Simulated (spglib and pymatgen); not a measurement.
Space group P4/mmm (No. 123); a = 3.2161 Å, b = 3.2161 Å, c = 10.5860 Å, α = 90.00°, β = 90.00°, γ = 90.00°

| atom | site | symmetry | x | y | z |
|---|---|---|---|---|---|
| Tl | 1a | 4/mmm | 0.0000 | 0.0000 | 0.0000 |
| In | 2h | 4mm | 0.5000 | 0.5000 | 0.2657 |
| In | 1b | 4/mmm | 0.0000 | 0.0000 | 0.5000 |

All In atoms are moved by 0.15 Å along [111], the rest is kept.

Problem. What space group results, and how do the sites split?

Solution. Monoclinic, point group m (order 2, from 16), Pearson symbol mS8. Sites in one of the equivalent settings:

Space group Cm (No. 8); a = 4.548 Å, b = 4.548 Å, c = 10.586 Å, α = 90.00°, β = 90.00°, γ = 90.00°

```json
[
 {"atom": "Tl", "site": "2a", "symmetry": "m", "x": "0.0000", "y": "0.0000", "z": "0.0000"},
 {"atom": "In", "site": "2a", "symmetry": "m", "x": "0.0130", "y": "0.5000", "z": "0.7473"},
 {"atom": "In", "site": "2a", "symmetry": "m", "x": "0.0130", "y": "0.5000", "z": "0.2787"},
 {"atom": "In", "site": "2a", "symmetry": "m", "x": "0.5130", "y": "0.5000", "z": "0.5130"}
]
```

Structure: Materials Project mp-1216611, relaxed with DFT. (spglib and pymatgen; tolerance 0.01 Å.)
